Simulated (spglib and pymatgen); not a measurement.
Space group Cmmm (No. 65); a = 5.2138 Å, b = 8.2340 Å, c = 3.9495 Å, α = β = γ = 90.00°

```json
[
 {"atom": "La", "site": "2a", "symmetry": "mmm", "x": "0.0000", "y": "0.0000", "z": "0.0000"},
 {"atom": "Si", "site": "2c", "symmetry": "mmm", "x": "0.0000", "y": "0.5000", "z": "0.5000"},
 {"atom": "Ni", "site": "4i", "symmetry": "m2m", "x": "0.0000", "y": "0.3425", "z": "0.0000"},
 {"atom": "Ni", "site": "4f", "symmetry": "..2/m", "x": "0.2500", "y": "0.2500", "z": "0.5000"}
]
```

All Ni atoms are moved by 0.15 Å along [110], the rest is kept.

Q: Which space group has the crystal after this change?

A: Monoclinic, point group m (order 2, from 8), Pearson symbol mP6. (No energy is implied.) Sites in one of the equivalent settings:

Space group Pm (No. 6); a = c = 4.8729 Å, b = 3.9495 Å, α = γ = 90.00°, β = 115.32°

| atom | site | symmetry | x | y | z |
|---|---|---|---|---|---|
| La | 1a | m | 0.0000 | 0.0000 | 0.0000 |
| Si | 1b | m | 0.5000 | 0.5000 | 0.5000 |
| Ni | 1a | m | 0.3117 | 0.0000 | 0.6575 |
| Ni | 1a | m | 0.6268 | 0.0000 | 0.3425 |
| Ni | 1b | m | 0.9692 | 0.5000 | 0.5000 |
| Ni | 1b | m | 0.4692 | 0.5000 | 0.0000 |

The structure is the DFT-relaxed one (GGA, GGA+U or r2SCAN) of Materials Project entry mp-1071627. Analysis: spglib and pymatgen, 0.01 Å.
